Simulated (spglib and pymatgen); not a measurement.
ErRu3C: one structure

```
CELL_PARAMETERS angstrom
      4.12095     0.00000     0.00000
      0.00000     4.12095     0.00000
      0.00000     0.00000     4.12095
ATOMIC_POSITIONS crystal
  Er 0.50000 0.50000 0.50000
  Ru 0.50000 0.00000 0.00000
  Ru 0.00000 0.50000 0.00000
  Ru 0.00000 0.00000 0.50000
  C  0.00000 0.00000 0.00000
```

Q: Compute the reciprocal basis b1, b2, b3 (a_i·b_j = 2π δ_ij).

A: rows in 1/Å:
```
1.5247  0.0000  0.0000
0.0000  1.5247  0.0000
0.0000  0.0000  1.5247
```

Zone volume 3.544 Å⁻³.

Q: How many irreducible k-points remain of a Γ-centred 8×8×8 mesh, with time reversal?

A: 35 of 512.

The structure is the DFT-relaxed one (GGA, GGA+U or r2SCAN) of Materials Project entry mp-1206911. By spglib and pymatgen, symprec 0.01 Å.
